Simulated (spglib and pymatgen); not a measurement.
A powder of Sr$_{2}$YTlCu$_{2}$O$_{7}$ is tetragonal.

Simulated powder pattern, Fe Kα, λ = 1.93735 Å (kinematic, ideal powder, no thermal factors, no anomalous dispersion; the 18 strongest lines at most, above 1 %, up to 2θ = 90°):

```tsv
2θ (°)	I/Imax (%)
9.12	5.8
18.29	9.8
30.78	20
34.79	25
40.71	100
41.97	67
43.04	8.2
46.82	13
56.95	6.7
57.22	15
60.86	34
64.68	12
72.05	7.6
73.21	14
75.35	7.6
75.82	36
80.14	11
88.15	8.4
```

**Question.** What lattice and cell parameters give these lines?

**Answer.** Centring P, a = b = 3.825 Å, c = 12.190 Å, α = β = γ = 90.00°. Lines: 9.12° (001), 18.29° (002), 30.78° (101), 34.79° (102), 40.71° (103), 41.97° (110), 43.04° (111), 46.82° (005), 56.95° (006), 57.22° (114), 60.86° (200), 64.68° (115), 72.05° (212), 73.21° (116), 75.35° (107), 75.82° (213), 80.14° (205), 88.15° (206). The structure behind the pattern has space group P4/mmm (No. 123); the lines alone need not fix it.

The structure is the DFT-relaxed one (GGA, GGA+U or r2SCAN) of Materials Project entry mp-9117. Analysis: spglib and pymatgen, 0.01 Å.
